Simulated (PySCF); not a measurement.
Gas-phase reaction: WCl6 + O3 → WOCl4 + 2 ClO

Energies from PySCF (xtb for GFN2), thermal terms from the rigid-rotor harmonic-oscillator model, ideal gas at 1 bar. † marks an energy on the PBE0/def2-TZVP geometry and frequencies; other levels use their own. Open shells (unrestricted): ClO (multiplicity 2, electronic degeneracy 4); the rest are closed-shell singlets. GFN2 has no spin-polarisation term. Spin-orbit splitting is ignored; it lowers the true energy and changes the entropy of ClO. B3LYP is the form with VWN-RPA correlation. W: scalar-relativistic def2 core potential, no spin-orbit coupling. The harmonic model lacks anharmonicity and excited electronic states, which grow with temperature; levels with a mode under 35 cm⁻¹ are left out. Strong static correlation: O3. Soft modes under 120 cm⁻¹ make the harmonic entropy rough for WCl6, WOCl4.

```json
[
 {"level": "B3LYP/def2-TZVP†", "ΔE electronic, kJ": "-95", "ΔH°(298 K), kJ": "-102", "ΔS°(298 K), J/K": "185", "ΔG°(1800 K), kJ": "-426"},
 {"level": "BLYP/def2-TZVP†", "ΔE electronic, kJ": "-60", "ΔH°(298 K), kJ": "-66", "ΔS°(298 K), J/K": "185", "ΔG°(1800 K), kJ": "-391"},
 {"level": "GFN2-xTB", "ΔE electronic, kJ": "226", "ΔH°(298 K), kJ": "219", "ΔS°(298 K), J/K": "179", "ΔG°(1800 K), kJ": "-93"},
 {"level": "M06-2X/def2-TZVP†", "ΔE electronic, kJ": "-114", "ΔH°(298 K), kJ": "-120", "ΔS°(298 K), J/K": "185", "ΔG°(1800 K), kJ": "-445"},
 {"level": "PBE/def2-TZVP†", "ΔE electronic, kJ": "-13", "ΔH°(298 K), kJ": "-19", "ΔS°(298 K), J/K": "185", "ΔG°(1800 K), kJ": "-343"},
 {"level": "PBE0/def2-SVP†", "ΔE electronic, kJ": "-3", "ΔH°(298 K), kJ": "-9", "ΔS°(298 K), J/K": "185", "ΔG°(1800 K), kJ": "-334"},
 {"level": "PBE0/def2-TZVP", "ΔE electronic, kJ": "-71", "ΔH°(298 K), kJ": "-78", "ΔS°(298 K), J/K": "185", "ΔG°(1800 K), kJ": "-402"},
 {"level": "r2SCAN/def2-TZVP†", "ΔE electronic, kJ": "-37", "ΔH°(298 K), kJ": "-43", "ΔS°(298 K), J/K": "185", "ΔG°(1800 K), kJ": "-368"},
 {"level": "ωB97X-V/def2-TZVP†", "ΔE electronic, kJ": "-97", "ΔH°(298 K), kJ": "-104", "ΔS°(298 K), J/K": "185", "ΔG°(1800 K), kJ": "-428"}
]
```
ΔH° is lowest at M06-2X/def2-TZVP† and highest at GFN2-xTB. No reference value is set beside these.
